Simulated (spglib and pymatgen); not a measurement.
Space group C2/c (No. 15); a = 9.521 Å, b = 6.172 Å, c = 5.723 Å, α = γ = 90.00°, β = 117.88°

```csv
atom,site,symmetry,x,y,z
Mg,8f,1,0.1646,0.0805,0.0771
Nb,4e,2,0.0000,0.4106,0.2500
N,4e,2,0.0000,0.0974,0.2500
N,8f,1,0.1579,0.4296,0.0747
```

Task: List the spots of the zero-order Laue zone for the beam along [112].

Result: one of each Friedel pair, out to 0.76 1/Å (kinematic intensities, thin crystal, no double diffraction; above 0.5 % of the strongest):

```
hkl      g (1/Å)  d (Å)  I (%)
-------  -------  -----  -----
1 -1 0     0.201  4.977     11
1 1 -1     0.240  4.171    4.7
3 -1 -1    0.356  2.812    3.0
0 2 -1     0.380  2.635    5.9
2 -2 0     0.402  2.489    0.7
3 1 -2     0.422  2.371    4.3
4 0 -2     0.454  2.201    100
4 -2 -1    0.531  1.883    2.8
1 -3 1     0.558  1.792     64
5 -1 -2    0.562  1.779    4.2
5 1 -3     0.634  1.578    1.4
4 2 -3     0.647  1.545    2.8
3 3 -3     0.719  1.390     36
5 -3 -1    0.720  1.389     35
2 -4 1     0.748  1.337    1.9
0 4 -2     0.759  1.317    1.8
```

Structure: Materials Project mp-1246788, relaxed with DFT. Analysis: spglib and pymatgen, 0.01 Å.
